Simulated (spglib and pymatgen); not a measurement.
PRhO4 in Imma

Space group Imma (No. 74); a = 10.409 Å, b = 13.156 Å, c = 6.408 Å, α = β = γ = 90.00°

```tsv
atom	site	symmetry	x	y	z
P	8g	.2.	0.2500	0.0760	0.2500
P	4e	mm2	0.0000	0.7500	0.0802
Rh	8g	.2.	0.2500	0.6315	0.2500
Rh	4a	2/m..	0.0000	0.0000	0.0000
O	16j	1	0.1374	0.5066	0.2224
O	16j	1	0.2756	0.1384	0.0605
O	8h	m..	0.0000	0.1536	0.0481
O	8i	.m.	0.1220	0.7500	0.2261
```

Q: How many optical modes are there at Γ, of which symmetry, and which show in IR and Raman spectra?

A: Point group mmm, 36 atoms in the primitive cell, 108 modes. Γ = 13Ag + 12B1g + 12B2g + 14B3g + 11Au + 17B1u + 14B2u + 15B3u. Acoustic: B1u + B2u + B3u. IR active: 16B1u + 13B2u + 14B3u. Raman active: 13Ag + 12B1g + 12B2g + 14B3g. Silent: 11Au. (Labels as in phonopy's character tables, standard setting.)

Q: Which tensor components does the point group allow?

A: 
- Point group = mmm
- Centre of inversion = yes
- Chiral (Sohncke) group = no
- Spontaneous polarisation = forbidden
- Dielectric tensor = 3 independent; non-zero ε11, ε22, ε33
- Piezoelectric tensor = all zero
- Elastic tensor = 9 independent; non-zero C11, C12, C13, C22, C23, C33, C44, C55, C66

(Cartesian frame: a along x, b in the xy plane; Voigt indices.)

The structure is the DFT-relaxed one (GGA, GGA+U or r2SCAN) of Materials Project entry mp-28870. Analysis: spglib and pymatgen, 0.01 Å.
